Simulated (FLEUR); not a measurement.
**CrRh3: a ladder in the k mesh**

Aim: see how far the moments of CrRh3 move with the k mesh, and what each rung costs.

Calculated with FLEUR MaX-R8.1; PBE; all-electron FLAPW, Dirac cores, scalar-relativistic bands.

### 1. The structure

Symmetry: Pm-3m, No. 221, cubic system. Conventional cell: a = 3.791 Å, b = 3.791 Å, c = 3.791 Å, α = 90.00°, β = 90.00°, γ = 90.00°. Nearest to Cr lie 12 Rh at 2.68 Å. Rh has 4 Cr at 2.68 Å and 8 Rh at 2.68 Å nearest. Farther neighbours are not listed.

As a file:

```cif
data_structure
_symmetry_space_group_name_H-M 'P 1'
_symmetry_Int_Tables_number 1
_cell_length_a 3.7906
_cell_length_b 3.7906
_cell_length_c 3.7906
_cell_angle_alpha 90.000
_cell_angle_beta 90.000
_cell_angle_gamma 90.000
_cell_volume 54.46
loop_
_atom_site_label
_atom_site_type_symbol
_atom_site_fract_x
_atom_site_fract_y
_atom_site_fract_z
_atom_site_occupancy
Cr1 Cr 0.00000 0.00000 0.00000 1
Rh2 Rh 0.00000 0.50000 0.50000 1
Rh3 Rh 0.50000 0.50000 0.00000 1
Rh4 Rh 0.50000 0.00000 0.50000 1
```

The cell comes from a database of computed structures and need not be the stable phase.

### 2. Rung 1 (mesh 2×2×2), start ferro +

The ladder starts at a coarse mesh; cost grows with the number of points.

inpgen writes inp.xml from crystal.txt; cutoffs, mixing, functional, smearing and local orbitals are then set in the file. The k list default-1 (kpts.xml, not shown) is a Γ-centred 2×2×2 mesh; where the ranks do not divide the number of points, some are split in two of half the weight.

inp.xml reads:

```
<?xml version="1.0" encoding="UTF-8" standalone="no"?>
<fleurInput fleurInputVersion="0.39">
   <comment>
      CrRh3
   </comment>
   <calculationSetup>
      <cutoffs Kmax="3.6" Gmax="10.8" GmaxXC="10.8" numbands="0"/>
      <scfLoop itmax="90" minDistance="0.00002" maxIterBroyd="15" imix="Anderson" alpha="0.05" precondParam="0.5" spinf="2.0" sdNocoIR="T"/>
      <coreElectrons ctail="T" frcor="F" kcrel="1" coretail_lmax="0"/>
      <xcFunctional name="pbe" relativisticCorrections="F"/>
      <magnetism jspins="2"/>
      <soc l_soc="F" theta="0.0" phi="0.0" spav="F"/>
      <expertModes spex="0" secvar="F"/>
      <geometryOptimization l_f="F" forcealpha="1.0" forcemix="BFGS" epsdisp="0.00001" epsforce="0.00001"/>
      <ldaU l_linMix="F" mixParam="0.05" spinf="1.0"/>
   </calculationSetup>
   <cell>
      <bzIntegration valenceElectrons="59.0" mode="hist" fermiSmearingEnergy="0.00293995">
         <kPointListSelection listName="default-1"/>
         <xi:include xmlns:xi="http://www.w3.org/2001/XInclude" href="kpts.xml"> </xi:include>
      </bzIntegration>
      <xi:include xmlns:xi="http://www.w3.org/2001/XInclude" href="sym.xml"> </xi:include>
      <bulkLattice scale="1.0">
         <bravaisMatrix>
            <row-1>    7.1631071504005668     0.0000000000000000     0.0000000000000000</row-1>
            <row-2>    0.0000000000000000     7.1631071504005668     0.0000000000000000</row-2>
            <row-3>    0.0000000000000000     0.0000000000000000     7.1631071504005668</row-3>
         </bravaisMatrix>
      </bulkLattice>
   </cell>
   <atomSpecies>
      <species name="Chromium (2.500" element="Cr" atomicNumber="24">
         <mtSphere radius="2.47" gridPoints="817" logIncrement="0.015"/>
         <atomicCutoffs lmax="10" lnonsphr="8"/>
         <electronConfig flipSpins="F">
            <coreConfig>(1s1/2) (2s1/2) (2p1/2) (2p3/2)</coreConfig>
            <valenceConfig>(3s1/2) (3p1/2) (3p3/2) (4s1/2) (3d3/2) (3d5/2)</valenceConfig>
            <stateOccupation state="(4s1/2)" spinUp="0.5" spinDown="0.5"/>
            <stateOccupation state="(3d3/2)" spinUp="1.0" spinDown="1.0"/>
            <stateOccupation state="(3d5/2)" spinUp="2.75" spinDown="0.25"/>
         </electronConfig>
         <energyParameters s="4" p="4" d="3" f="4"/>
         <lo type="SCLO" l="0" n="3" eDeriv="0"/>
         <lo type="SCLO" l="1" n="3" eDeriv="0"/>
      </species>
      <species name="Rhodium (Rh)" element="Rh" atomicNumber="45">
         <mtSphere radius="2.47" gridPoints="817" logIncrement="0.016"/>
         <atomicCutoffs lmax="10" lnonsphr="8"/>
         <electronConfig flipSpins="F">
            <coreConfig>(1s1/2) (2s1/2) (2p1/2) (2p3/2) (3s1/2) (3p1/2) (3p3/2) (4s1/2) (3d3/2) (3d5/2)</coreConfig>
            <valenceConfig>(4p1/2) (4p3/2) (5s1/2) (4d3/2) (4d5/2)</valenceConfig>
            <stateOccupation state="(5s1/2)" spinUp="0.500000" spinDown="0.500000"/>
            <stateOccupation state="(4d3/2)" spinUp="1.600000" spinDown="1.600000"/>
            <stateOccupation state="(4d5/2)" spinUp="2.400000" spinDown="2.400000"/>
         </electronConfig>
         <energyParameters s="5" p="5" d="4" f="4"/>
         <lo type="SCLO" l="1" n="4" eDeriv="0"/>
      </species>
   </atomSpecies>
   <atomGroups>
      <atomGroup species="Chromium (2.500">
         <relPos label="                   1">.0000000000 .0000000000 .0000000000</relPos>
         <force calculate="T" relaxXYZ="TTT"/>
      </atomGroup>
      <atomGroup species="Rhodium (Rh)">
         <relPos label="                   2">.0000000000 1.000/2.000 1.000/2.000</relPos>
         <relPos label="                   3">1.000/2.000 1.000/2.000 .0000000000</relPos>
         <relPos label="                   4">1.000/2.000 .0000000000 1.000/2.000</relPos>
         <force calculate="T" relaxXYZ="TTT"/>
      </atomGroup>
   </atomGroups>
   <output dos="F" band="F" slice="F">
      <bandDOS minEnergy="-.5*Htr" maxEnergy="0.5*Htr" sigma="0.015" storeEVData="T"/>
      <plotting iplot="0" polar="F">
         <plot TwoD="T" vec1="  1.0  0.0  0.0" vec2="  0.0  1.0  0.0" vec3="  0.0  0.0  1.0" zero="  0.0  0.0  0.0" file="plot"/>
      </plotting>
      <moessbauerParams electricFieldGradient="F" isomerShift="F" coreHyperfine="F" valenceHyperfine="F"/>
   </output>
</fleurInput>
```

crystal.txt reads:

```
CrRh3
&input film=F cartesian=F /
3.79055306330  0.00000000000  0.00000000000
0.00000000000  3.79055306330  0.00000000000
0.00000000000  0.00000000000  3.79055306330
1.8897261246
1.0 1.0 1.0

4
24 0.00000000000  0.00000000000  0.00000000000 : 2.500
45 0.00000000000  0.50000000000  0.50000000000
45 0.50000000000  0.50000000000  0.00000000000
45 0.50000000000  0.00000000000  0.50000000000

&kpt div1=2 div2=2 div3=2 gamma=T /
```

Launch:

```console
OMP_NUM_THREADS=1 inpgen -f crystal.txt > inpgen.log  # inp.xml is then edited as shown
OMP_NUM_THREADS=1 mpirun -n 4 fleur_MPI > fleur.log
```

Log:

```text
Welcome to FLEUR        (www.flapw.de)
      MaX-Release 8.1          (www.max-centre.eu)

 ========== k-point set info ==========
 Selected k-point list: default-1
 k-point list type: mesh
 2 x 2 x 2
 Number of k points: 4

 ------------Calculation Setup---------------------------
 Number of MPI-tasks      :            4
 Number of PE/node        :            4
 Number of OMP-threads    :            1
 k-points in parallel     :            4
 pe's per k-point         :            1
 No of k-point loops      :            1
 Eigenvalue solver        :       lapack
 Number of basis functions:          328
 Approximate size of matrices (H+S) per k-point:         0.002 GB
 --------------------------------------------------------
 [... lines of the core solver left out ...]
 Iteration:     1   Distance:      35.62892240 me/bohr^3
 [... lines of the core solver left out ...]
 Iteration:     2   Distance:      23.59091067 me/bohr^3
 [... lines of the core solver left out ...]
 Iteration:     3   Distance:      14.51939348 me/bohr^3
 [... lines of the core solver left out ...]
[... rest left out ...]

--- out.xml (last complete iteration) ---
<iteration numberForCurrentRun="   27" overallNumber="   27">
         [... left out ...]
         <bandgap value="0.0441000277" units="eV"/>
         <sumValenceSingleParticleEnergies value="-22.6390690959" units="Htr"/>
         <FermiEnergy value="0.4490868532" units="Htr"/>
         <valenceDensity>
            <mtCharges spin="1">
               <mtCharge atomType="1" total="7.8173112" s="1.2178627" p="3.1837604" d="3.3751944" f="0.0307918"/>
               <mtCharge atomType="2" total="6.8705787" s="0.2074075" p="3.1490848" d="3.4725753" f="0.0325336"/>
            </mtCharges>
            <mtCharges spin="2">
               <mtCharge atomType="1" total="5.1788535" s="1.1873354" p="3.1597216" d="0.7920853" f="0.0296482"/>
               <mtCharge atomType="2" total="7.0046472" s="0.2184698" p="3.1506180" d="3.6024407" f="0.0255402"/>
            </mtCharges>
            <spinDependentCharge spin="1" total="30.6509362" interstitial="2.2218889" mtSpheres="28.4290473"/>
            <spinDependentCharge spin="2" total="28.3490638" interstitial="2.1562687" mtSpheres="26.1927951"/>
            <totalCharge value="59.0000000000"/>
         </valenceDensity>
         [... left out ...]
         <magneticMomentsInMTSpheres units="muBohr">
            <globalMagMoment atomType="1" vec="0.00000   0.00000   2.63847"/>
            <localMagMoment atomType="1" vec="0.00000   0.00000   2.63847"/>
            <globalMagMoment atomType="2" vec="0.00000   0.00000  -0.13407"/>
            <localMagMoment atomType="2" vec="0.00000   0.00000  -0.13407"/>
         </magneticMomentsInMTSpheres>
         [... left out ...]
         <totalEnergy value="   -15406.7327212871" units="Htr">
            <sumOfEigenvalues value="    -9163.7241686368">
               <coreElectrons value="-9141.0850995409"/>
               <valenceElectrons value="-22.6390690959"/>
            </sumOfEigenvalues>
            <densityCoulombPotentialIntegral value="-24584.6320803787"/>
            <densityEffectivePotentialIntegral value="-25191.7847054127"/>
            <chargeDenXCDenIntegral value="-465.8094471702"/>
            <FockExchangeEnergyValence value="0.0000000000"/>
            <FockExchangeEnergyCore value="0.0000000000"/>
         [... left out ...]
            <tkbTimesEntropy value="0.0018792497"/>
            <freeEnergy value="-15406.7346005368"/>
            <extrapolationTo0K value="-15406.7336609120"/>
         </totalEnergy>
         <densityConvergence units="me/bohr^3">
            <chargeDensity spin="1" distance="0.0000044223"/>
            <chargeDensity spin="2" distance="0.0000019969"/>
            <overallChargeDensity distance="0.0000049335"/>
            <spinDensity distance="0.0000047697"/>
         </densityConvergence>
      </iteration>
```

The job ended after 17 s (4 MPI ranks of Arm Neoverse V1, shared host; peak memory 0.24 GiB).

Spin moment in the muffin-tin sphere by atom:

```csv
atom,spin moment in the muffin-tin sphere (μB)
Cr1,2.64
Rh2,-0.13
Rh3,-0.13
Rh4,-0.13
```

This step gave:

- free energy: -419238.6060 eV
- program's band gap on this mesh (in a metal only a level spacing): 0.04410 eV
- magnetization: 2.302 μB
- final state: ferromagnetic, with opposed induced moments

After 27 cycles the largest moment stands at 2.64 μB.

### 3. Rung 2 (mesh 4×4×4), start ferro +

The k list default-1 (kpts.xml, not shown) is a Γ-centred 4×4×4 mesh.

inp.xml is that of step 2.

Changes to crystal.txt since step 2:

```diff
@@ -14,2 +14,2 @@
 
-&kpt div1=2 div2=2 div3=2 gamma=T /
+&kpt div1=4 div2=4 div3=4 gamma=T /
```

Log:

```text
[banner, memory and clock lines left out]
Welcome to FLEUR        (www.flapw.de)
      MaX-Release 8.1          (www.max-centre.eu)

 ========== k-point set info ==========
 Selected k-point list: default-1
 k-point list type: mesh
 0 x 0 x 0
 Number of k points: 12

 [... set-up left out ...]
 Iteration:     1   Distance:      38.49806339 me/bohr^3
 [... lines of the core solver left out ...]
 Iteration:     2   Distance:      22.53180742 me/bohr^3
 [... lines of the core solver left out ...]
 Iteration:     3   Distance:      16.02081581 me/bohr^3
 [... lines of the core solver left out ...]
[... rest left out ...]

--- out.xml (last complete iteration) ---
<iteration numberForCurrentRun="   28" overallNumber="   28">
         [... left out ...]
         <bandgap value="0.0350351644" units="eV"/>
         <sumValenceSingleParticleEnergies value="-22.9999401681" units="Htr"/>
         <FermiEnergy value="0.4460340240" units="Htr"/>
         [... left out ...]
         <magneticMomentsInMTSpheres units="muBohr">
            <globalMagMoment atomType="1" vec="0.00000   0.00000   1.89380"/>
            <globalMagMoment atomType="2" vec="0.00000   0.00000  -0.27689"/>
         </magneticMomentsInMTSpheres>
         [... left out ...]
         <totalEnergy value="   -15406.7148362883" units="Htr">
            <sumOfEigenvalues value="    -9165.0150821528">
               <coreElectrons value="-9142.0151419848"/>
               <valenceElectrons value="-22.9999401681"/>
            </sumOfEigenvalues>
         [... left out ...]
            <freeEnergy value="-15406.7176895294"/>
            <extrapolationTo0K value="-15406.7162629088"/>
         </totalEnergy>
         <densityConvergence units="me/bohr^3">
            <chargeDensity spin="1" distance="0.0000014719"/>
            <chargeDensity spin="2" distance="0.0000051231"/>
            <overallChargeDensity distance="0.0000052190"/>
            <spinDensity distance="0.0000054395"/>
         </densityConvergence>
      </iteration>
```

Run time: 27 s. Hardware: 4 MPI ranks; peak memory 0.24 GiB.

Spin moment in the muffin-tin sphere by atom:

| atom | spin moment in the muffin-tin sphere (μB) |
| --- | --- |
| Cr1 | 1.89 |
| Rh2 | -0.28 |
| Rh3 | -0.28 |
| Rh4 | -0.28 |

Read from the output:

* free energy: -419238.1458 eV
* program's band gap on this mesh (in a metal only a level spacing): 0.03504 eV
* magnetization: 1.084 μB
* final state: ferromagnetic, with opposed induced moments

The largest moment moves by -0.74 μB from rung 1, at 1.5 times its CPU time.

### 4. Rung 3 (mesh 6×6×6), start ferro +

The k list default-1 (kpts.xml, not shown) is a Γ-centred 6×6×6 mesh.

inp.xml is that of step 3.

Changes to crystal.txt since step 3:

```diff
@@ -14,2 +14,2 @@
 
-&kpt div1=4 div2=4 div3=4 gamma=T /
+&kpt div1=6 div2=6 div3=6 gamma=T /
```

Log:

```text
[banner, memory and clock lines left out]
Welcome to FLEUR        (www.flapw.de)
      MaX-Release 8.1          (www.max-centre.eu)

 ========== k-point set info ==========
 Selected k-point list: default-1
 k-point list type: mesh
 6 x 6 x 6
 Number of k points: 20

 [... set-up left out ...]
 Iteration:     1   Distance:      38.18808811 me/bohr^3
 [... lines of the core solver left out ...]
 Iteration:     2   Distance:      22.40154217 me/bohr^3
 [... lines of the core solver left out ...]
 Iteration:     3   Distance:      16.05509565 me/bohr^3
[...]
<sumOfEigenvalues value="    -9165.3516544179">
               <coreElectrons value="-9142.2613215185"/>
               <valenceElectrons value="-23.0903328994"/>
            </sumOfEigenvalues>
         [... left out ...]
            <freeEnergy value="-15406.7158481998"/>
            <extrapolationTo0K value="-15406.7140918492"/>
         </totalEnergy>
         <densityConvergence units="me/bohr^3">
            <chargeDensity spin="1" distance="0.0000079243"/>
            <chargeDensity spin="2" distance="0.0000071618"/>
            <overallChargeDensity distance="0.0000112961"/>
            <spinDensity distance="0.0000100285"/>
         </densityConvergence>
      </iteration>
```

Wall time 31 s (4 MPI ranks); peak memory 0.24 GiB.

Numbers from this step:

- free energy: -419238.0957 eV
- program's band gap on this mesh (in a metal only a level spacing): 0.01926 eV
- magnetization: 1.282 μB
- final state: ferromagnetic, with opposed induced moments
- largest moment: 1.895 μB

The largest moment is that of rung 2, at 1.2 times its CPU time.

### 5. Rung 4 (mesh 8×8×8), start ferro +

The k list default-1 (kpts.xml, not shown) is a Γ-centred 8×8×8 mesh.

inp.xml is that of step 4.

Changes to crystal.txt since step 4:

```diff
@@ -14,2 +14,2 @@
 
-&kpt div1=6 div2=6 div3=6 gamma=T /
+&kpt div1=8 div2=8 div3=8 gamma=T /
```

Log:

```text
[banner, memory and clock lines left out]
Welcome to FLEUR        (www.flapw.de)
      MaX-Release 8.1          (www.max-centre.eu)

 ========== k-point set info ==========
 Selected k-point list: default-1
 k-point list type: mesh
 0 x 0 x 0
 Number of k points: 36

 [... set-up left out ...]
 Iteration:     1   Distance:      38.24229527 me/bohr^3
 [... lines of the core solver left out ...]
 Iteration:     2   Distance:      22.23519559 me/bohr^3
 [... lines of the core solver left out ...]
 Iteration:     3   Distance:      16.05255383 me/bohr^3
[...]
<sumOfEigenvalues value="    -9165.2908964826">
               <coreElectrons value="-9142.2153122601"/>
               <valenceElectrons value="-23.0755842225"/>
            </sumOfEigenvalues>
         [... left out ...]
            <freeEnergy value="-15406.7163270767"/>
            <extrapolationTo0K value="-15406.7148090342"/>
         </totalEnergy>
         <densityConvergence units="me/bohr^3">
            <chargeDensity spin="1" distance="0.0000120540"/>
            <chargeDensity spin="2" distance="0.0000097519"/>
            <overallChargeDensity distance="0.0000164089"/>
            <spinDensity distance="0.0000145445"/>
         </densityConvergence>
      </iteration>
```

Wall time 45 s (4 MPI ranks); peak memory 0.25 GiB.

Numbers from this step:

| Property | Result |
| --- | --- |
| free energy | -419238.1088 eV |
| program's band gap on this mesh (in a metal only a level spacing) | 0.02008 eV |
| magnetization | 1.324 μB |
| final state | ferromagnetic, with opposed induced moments |
| largest moment | 1.967 μB |

The largest moment moves by +0.07 μB from rung 3, at 1.5 times its CPU time.

### 6. Rung 5 (mesh 10×10×10), start ferro +

The k list default-1 (kpts.xml, not shown) is a Γ-centred 10×10×10 mesh.

inp.xml is that of step 5.

Changes to crystal.txt since step 5:

```diff
@@ -14,2 +14,2 @@
 
-&kpt div1=8 div2=8 div3=8 gamma=T /
+&kpt div1=10 div2=10 div3=10 gamma=T /
```

Log:

```text
[banner, memory and clock lines left out]
Welcome to FLEUR        (www.flapw.de)
      MaX-Release 8.1          (www.max-centre.eu)

 ========== k-point set info ==========
 Selected k-point list: default-1
 k-point list type: mesh
 10 x 10 x 10
 Number of k points: 56

 [... set-up left out ...]
 Iteration:     1   Distance:      38.23009173 me/bohr^3
 [... lines of the core solver left out ...]
 Iteration:     2   Distance:      22.25511676 me/bohr^3
 [... lines of the core solver left out ...]
 Iteration:     3   Distance:      16.12374955 me/bohr^3
[...]
<sumOfEigenvalues value="    -9165.3413942662">
               <coreElectrons value="-9142.2504200451"/>
               <valenceElectrons value="-23.0909742212"/>
            </sumOfEigenvalues>
         [... left out ...]
            <freeEnergy value="-15406.7162050107"/>
            <extrapolationTo0K value="-15406.7146833983"/>
         </totalEnergy>
         <densityConvergence units="me/bohr^3">
            <chargeDensity spin="1" distance="0.0000063850"/>
            <chargeDensity spin="2" distance="0.0000041566"/>
            <overallChargeDensity distance="0.0000100604"/>
            <spinDensity distance="0.0000038574"/>
         </densityConvergence>
      </iteration>
```

Wall time 67 s (4 MPI ranks); peak memory 0.25 GiB; 4.5 min of CPU time.

Read from the output:

| Quantity | Value |
| --- | --- |
| free energy | -419238.1054 eV |
| program's band gap on this mesh (in a metal only a level spacing) | 0 eV |
| magnetization | 1.282 μB |
| final state | ferromagnetic, with opposed induced moments |
| largest moment | 1.939 μB |

The largest moment moves by -0.03 μB from rung 4, at 1.5 times its CPU time.

### 7. The rungs together

Ladder, by row:

| rung | mesh | state from the first start | moment, first (μB) | CPU time (s), all starts |
| --- | --- | --- | --- | --- |
| 1 | 2x2x2 | ferromagnetic | 2.638 | 69 |
| 2 | 4x4x4 | ferromagnetic | 1.894 | 105.9 |
| 3 | 6x6x6 | ferromagnetic | 1.895 | 122 |
| 4 | 8x8x8 | ferromagnetic | 1.967 | 178.5 |
| 5 | 10x10x10 | ferromagnetic | 1.939 | 269.5 |

### 8. Summary of results

| Item | Value |
| --- | --- |
| range of the moment in the table, first start | 1.89 to 2.64 μB |
| range of CPU time | 69 s to 4.5 min |
| first rung from which all stay within 0.03 μB of the last | 4 |

In words: From rung 4 on the result stays within 0.028 μB of the last rung, inside the margin of 0.03 μB set for it, at 66 % of the last rung's cost. Only the parallel order fits this cell, so the ladder says nothing of other orders.

[Logs and program files are shortened in this print: banners, set-up blocks, solver, clock and traceback lines can be left out without a mark of their own.]

[Logs are printed without paths, hosts, clocks, repeated set-up lines and the standing remarks that a program may print on its own settings, such as how far it seeks lower states.]

[Hosts, paths, dates, database ids (printed as entryN), source tags and the programs' standing remarks are cut or masked in the printed files.]

[Where a cell is said to come from a database of computed structures, the database is the Materials Project.]
